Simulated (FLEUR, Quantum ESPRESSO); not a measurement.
A Quantum ESPRESSO input for a self-consistent single point of BPt₂ (P1, 6 atoms in the cell) (DFT, LDA (PZ), plane waves, PSlibrary PAW (LDA) pseudopotentials):

```fortran
&CONTROL
 calculation = 'scf'
 outdir = './out'
 pseudo_dir = './'
 tprnfor = .true.
 tstress = .true.
/
&SYSTEM
 ibrav = 0
 nat = 6
 ntyp = 2
 ecutwfc = 50
 ecutrho = 500
 occupations = 'smearing'
 smearing = 'fd'
 degauss = 0.0099958
/
&ELECTRONS
 conv_thr = 1.0d-10
 mixing_beta = 0.4
/
ATOMIC_SPECIES
B     10.8100  B.pz-n-kjpaw_psl.1.0.0.UPF
Pt   195.0840  Pt.pz-n-kjpaw_psl.1.0.0.UPF
ATOMIC_POSITIONS {bohr}
B     2.7661104377    1.5945993666   14.7010354618
B     0.0005478367    3.1722626445    4.8764995572
Pt    2.7982391226    1.6165386462    7.5578472024
Pt   -0.0432071601    3.2209143629   12.0190223581
Pt   -0.0278179295    3.1764894782   17.2987506297
Pt    2.8066807879    1.5961856273    2.2637724281
K_POINTS {automatic}
8 8 2  0 0 0
CELL_PARAMETERS {angstrom}
   2.9283100000     0.0000000000     0.0000000000
  -1.4641550000     2.5359910000     0.0000000000
   0.0000000000     0.0000000000    10.3572200000
```

Problem. Translate this input to FLEUR.

Solution. This is the input that was run; spellings and numerical settings could be chosen otherwise.

Input of the input generator:

```
scf BPt2
&input film=f /
5.5337040715 -0.0000000379 0.0000000000
-2.7668520029 4.7923283219 0.0000000000
0.0000000000 0.0000000000 19.5723092125
1.0
1.0 1.0 1.0

6
5 0.6662360000 0.3327400000 0.7511140000
5 0.3310720000 0.6619460000 0.2491530000
78 0.6743310000 0.3373180000 0.3861500000
78 0.3282410000 0.6720980000 0.6140830000
78 0.3263870000 0.6628280000 0.8838380000
78 0.6737330000 0.3330710000 0.1156620000

&comp jspins=1 /
&exco xctyp='pz' /
&kpt div1=8 div2=8 div3=2 gamma=t /
&end /
```

```xml
<?xml version="1.0" encoding="UTF-8" standalone="no"?>
<fleurInput fleurInputVersion="0.39">
   <comment>
      scf BPt2                                                                                            
   </comment>
   <calculationSetup>
      <cutoffs Kmax="4.5" Gmax="18.0" GmaxXC="18.0" numbands="0"/>
      <scfLoop itmax="80" minDistance="0.00001" maxIterBroyd="99" imix="Anderson" alpha="0.05" precondParam="0.0" spinf="2.0"/>
      <coreElectrons ctail="T" frcor="F" kcrel="0" coretail_lmax="0"/>
      <xcFunctional name="pz" relativisticCorrections="F"/>
      <magnetism jspins="1"/>
      <soc l_soc="F" theta="0.0" phi="0.0" spav="F"/>
      <expertModes spex="0" secvar="F"/>
      <geometryOptimization l_f="T" forcealpha="1.0" forcemix="BFGS" epsdisp="0.00001" epsforce="0.00001"/>
      <ldaU l_linMix="F" mixParam="0.05" spinf="1.0"/>
   </calculationSetup>
   <cell>
      <bzIntegration valenceElectrons="70.0" mode="hist" fermiSmearingEnergy="0.00499791">
         <kPointListSelection listName="default-1"/>
         <!-- k-points included here -->
         <xi:include xmlns:xi="http://www.w3.org/2001/XInclude" href="kpts.xml"> </xi:include>
      </bzIntegration>
      <!-- symmetry operations included here -->
      <xi:include xmlns:xi="http://www.w3.org/2001/XInclude" href="sym.xml"> </xi:include>
      <bulkLattice scale="1.0">
         <bravaisMatrix>
            <row-1>    5.5337040714999999    -0.0000000379000000     0.0000000000000000</row-1>
            <row-2>   -2.7668520028999999     4.7923283219000004     0.0000000000000000</row-2>
            <row-3>    0.0000000000000000     0.0000000000000000    19.5723092124999987</row-3>
         </bravaisMatrix>
      </bulkLattice>
   </cell>
   <atomSpecies>
      <species name="Boron (B)" element="B" atomicNumber="5">
         <mtSphere radius="1.35" gridPoints="477" logIncrement="0.021"/>
         <atomicCutoffs lmax="6" lnonsphr="4"/>
         <electronConfig flipSpins="F">
            <coreConfig>(1s1/2)</coreConfig>
            <valenceConfig>(2s1/2) (2p1/2) (2p3/2)</valenceConfig>
            <stateOccupation state="(2p1/2)" spinUp="0.1666666666667" spinDown="0.1666666666667"/>
            <stateOccupation state="(2p3/2)" spinUp="0.3333333333333" spinDown="0.3333333333333"/>
         </electronConfig>
         <energyParameters s="2" p="2" d="3" f="4"/>
      </species>
      <species name="Platinum (Pt)" element="Pt" atomicNumber="78">
         <mtSphere radius="2.39" gridPoints="843" logIncrement="0.016"/>
         <atomicCutoffs lmax="10" lnonsphr="8"/>
         <electronConfig flipSpins="F">
            <coreConfig>(1s1/2) (2s1/2) (2p1/2) (2p3/2) (3s1/2) (3p1/2) (3p3/2) (4s1/2) (3d3/2) (3d5/2) (4p1/2) (4p3/2) (5s1/2) (4d3/2) (4d5/2) (4f5/2) (4f7/2)</coreConfig>
            <valenceConfig>(5p1/2) (5p3/2) (6s1/2) (5d3/2) (5d5/2)</valenceConfig>
            <stateOccupation state="(6s1/2)" spinUp="0.5" spinDown="0.5"/>
            <stateOccupation state="(5d3/2)" spinUp="1.8" spinDown="1.8"/>
            <stateOccupation state="(5d5/2)" spinUp="2.7" spinDown="2.7"/>
         </electronConfig>
         <energyParameters s="6" p="6" d="5" f="5"/>
         <lo type="SCLO" l="1" n="5" eDeriv="0"/>
      </species>
   </atomSpecies>
   <atomGroups>
      <atomGroup species="Boron (B)">
         <relPos label="                   1">-.3337640000 .3327400000 -.2488860000</relPos>
         <force calculate="T" relaxXYZ="TTT"/>
      </atomGroup>
      <atomGroup species="Boron (B)">
         <relPos label="                   2">.3310720000 -.3380540000 .2491530000</relPos>
         <force calculate="T" relaxXYZ="TTT"/>
      </atomGroup>
      <atomGroup species="Platinum (Pt)">
         <relPos label="                   3">-.3256690000 .3373180000 .3861500000</relPos>
         <force calculate="T" relaxXYZ="TTT"/>
      </atomGroup>
      <atomGroup species="Platinum (Pt)">
         <relPos label="                   4">.3282410000 -.3279020000 -.3859170000</relPos>
         <force calculate="T" relaxXYZ="TTT"/>
      </atomGroup>
      <atomGroup species="Platinum (Pt)">
         <relPos label="                   5">.3263870000 -.3371720000 -.1161620000</relPos>
         <force calculate="T" relaxXYZ="TTT"/>
      </atomGroup>
      <atomGroup species="Platinum (Pt)">
         <relPos label="                   6">-.3262670000 .3330710000 .1156620000</relPos>
         <force calculate="T" relaxXYZ="TTT"/>
      </atomGroup>
   </atomGroups>
   <output dos="F" band="F" slice="F">
      <checks vchk="F" cdinf="F"/>
      <bandDOS minEnergy="-.5*Htr" maxEnergy="0.5*Htr" sigma="0.015" storeEVData="T"/>
      <vacuumDOS vacdos="F" integ="F" star="F" nstars="0" locx1="0.0" locy1="0.0" locx2="0.0" locy2="0.0" nstm="0" tworkf="0.0"/>
      <unfoldingBand unfoldBand="F" supercellX="1" supercellY="1" supercellZ="1"/>
      <plotting iplot="0" polar="F">
         <plot TwoD="T" vec1="  1.0  0.0  0.0" vec2="  0.0  1.0  0.0" vec3="  0.0  0.0  1.0" zero="  0.0  0.0  0.0" file="plot"/>
      </plotting>
      <chargeDensitySlicing numkpt="0" minEigenval="0.0" maxEigenval="0.0" nnne="0" pallst="F"/>
      <specialOutput eonly="F"/>
      <magneticCircularDichroism mcd="F" energyLo="-10.0" energyUp="0.0"/>
   </output>
  <!-- We include the file relax.xml here to enable relaxations (see documentation) -->
  <xi:include xmlns:xi="http://www.w3.org/2001/XInclude" href="relax.xml"> <xi:fallback/> </xi:include>
</fleurInput>
```

Basis settings and potentials, where a program has them, do not carry over. This input uses DFT, LDA (Perdew-Zunger), all-electron FLAPW (FLEUR), scalar-relativistic valence. LDA parametrisations can differ slightly between programs.

The starting cell comes from a database of computed structures (which also holds hypothetical and non-ambient phases and stackings), without a prior relaxation at this level. Its atoms were displaced at random from the sites of space group no. 194.
